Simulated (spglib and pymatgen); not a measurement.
Space group I4₁/a, origin choice 1 (No. 88); a = 5.195 Å, b = 5.195 Å, c = 11.843 Å, α = 90.00°, β = 90.00°, γ = 90.00°

```tsv
atom	site	symmetry	x	y	z
La	4a	-4..	0.0000	0.0000	0.0000
As	4b	-4..	0.0000	0.0000	0.5000
O	16f	1	0.2557	0.3692	0.0769
```

All La atoms are moved by 0.15 Å along [111], the rest is kept.

Problem. Which space group has the crystal after this change?

Solution. Triclinic, point group 1 (order 1, from 8), Pearson symbol aP12. Geometry alone; nothing is said of energy. Sites in one of the equivalent settings:

Space group P1 (No. 1); a = b = 5.1950 Å, c = 6.9685 Å, α = β = 111.89°, γ = 90.00°

```
atom  site  symmetry       x       y       z
----  ----  --------  ------  ------  ------
La      1a         1  0.2500  0.7500  0.5215
La      1a         1  0.0000  0.0000  0.0215
As      1a         1  0.7500  0.2500  0.5000
As      1a         1  0.5000  0.5000  0.0000
O       1a         1  0.4288  0.0423  0.3461
O       1a         1  0.5538  0.1788  0.8461
O       1a         1  0.9173  0.3038  0.3461
O       1a         1  0.2923  0.6673  0.8461
O       1a         1  0.8212  0.7077  0.1539
O       1a         1  0.6962  0.5712  0.6539
O       1a         1  0.3327  0.4462  0.1539
O       1a         1  0.9577  0.0827  0.6539
```

Structure: Materials Project mp-1095309, relaxed with DFT. Worked out with spglib and pymatgen to 0.01 Å.
